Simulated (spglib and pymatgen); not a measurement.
Gd₃SbO₇: one structure

```cif
data_Gd12O28Sb4
_chemical_formula_sum 'Gd12 Sb4 O28'
_space_group_name_H-M_alt 'Cmcm'
_space_group_IT_number 63
_space_group_name_Hall '-C 2c 2'
_cell_length_a 7.50597
_cell_length_b 10.64415
_cell_length_c 7.55538
_cell_angle_alpha 90.000
_cell_angle_beta 90.000
_cell_angle_gamma 90.000
loop_
_atom_site_label
_atom_site_type_symbol
_atom_site_symmetry_multiplicity
_atom_site_Wyckoff_symbol
_atom_site_fract_x
_atom_site_fract_y
_atom_site_fract_z
_atom_site_occupancy
Gd1 Gd 4 b 0.00000 0.50000 0.00000 1
Gd2 Gd 8 g 0.26558 0.26602 0.25000 1
Sb1 Sb 4 a 0.00000 0.00000 0.00000 1
O1 O 16 h 0.19402 0.12345 0.02958 1
O2 O 4 c 0.00000 0.06490 0.75000 1
O3 O 4 c 0.00000 0.37070 0.25000 1
O4 O 4 c 0.00000 0.63639 0.25000 1
```

Question: Treat the ions as point charges Gd +3, Sb +5, O -2: what are the Madelung potentials and the lattice sum per formula unit?

Answer: Ewald energy -429.09 eV per Gd3SbO7 (-41401 kJ/mol). Potentials: Gd (4b) -30.95 V, Gd (8g) -31.35 V, Sb (4a) -50.97 V, O (16h) 23.25 V, O (4c at 0.000, 0.065, 0.750) 27.49 V, O (4c at 0.000, 0.371, 0.250) 20.89 V, O (4c at 0.000, 0.636, 0.250) 19.81 V (zero of potential: the cell average). This is the point-charge term alone, without repulsion, polarisation or covalency.

Structure: Materials Project mp-1191117, relaxed with DFT. Worked out with spglib and pymatgen to 0.01 Å.
